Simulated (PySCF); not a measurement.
Gas-phase reaction: Zn + I2 = ZnI2

Method: PySCF energies plus ideal-gas RRHO corrections (1 bar). † marks an energy on the PBE0/def2-TZVP geometry and frequencies; other levels use their own. All species are closed-shell singlets. B3LYP is the form with VWN-RPA correlation. I: scalar-relativistic def2 core potential, no spin-orbit coupling. Zn: all electrons, no relativistic terms. The harmonic model lacks anharmonicity and excited electronic states, which grow with temperature; levels with a mode under 35 cm⁻¹ are left out. Soft modes under 120 cm⁻¹ make the harmonic entropy rough for ZnI2.

ΔH° and ΔS° at 298 K: B3LYP/def2-TZVP† -244 kJ, -105 J/K; BLYP/def2-TZVP† -218 kJ, -105 J/K; HF/def2-TZVP† -298 kJ, -105 J/K; M06-2X/def2-TZVP† -294 kJ, -105 J/K; PBE/def2-SVP -284 kJ, -105 J/K; PBE/def2-TZVP† -253 kJ, -105 J/K.

**Question.** With the heat capacities included, give log10 K (1 bar) at 500, 800, 1000, 2000, 2500 K from B3LYP/def2-TZVP†, BLYP/def2-TZVP†, HF/def2-TZVP†, M06-2X/def2-TZVP†, PBE/def2-SVP, PBE/def2-TZVP†.

**Answer.** 
```tsv
T (K)	B3LYP/def2-TZVP†	BLYP/def2-TZVP†	HF/def2-TZVP†	M06-2X/def2-TZVP†	PBE/def2-SVP	PBE/def2-TZVP†
500	20.0	17.3	25.7	25.3	24.2	20.9
800	10.5	8.8	14.1	13.8	13.1	11.1
1000	7.4	6.0	10.2	10.0	9.5	7.8
2000	1.1	0.4	2.5	2.4	2.2	1.3
2500	-0.1	-0.7	1.0	0.9	0.7	0.0
```
